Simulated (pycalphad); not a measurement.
Computed with pycalphad from the COST 507 light-alloy database (1999), at 1 atm. The data set is of 1999 and partly superseded. Phase fractions are per mole of atoms.

Q: Give the equilibrium state of W-5.22Ti (at.%) at 3550 K.

A: 
```
T = 3550.00 K, P = 101325 Pa, N = 1 mol of atoms
G = -272429 J/mol, H = 127838 J/mol, S = 112.75 J/(mol K)  (SER reference)
chemical potentials (J/mol): W -268429, Ti -345049
phase             fraction       x(W)      x(Ti)
BCC_A2              0.6551     0.9743     0.0257
LIQUID              0.3449     0.8975     0.1025
```

BCC_A2 is bcc.
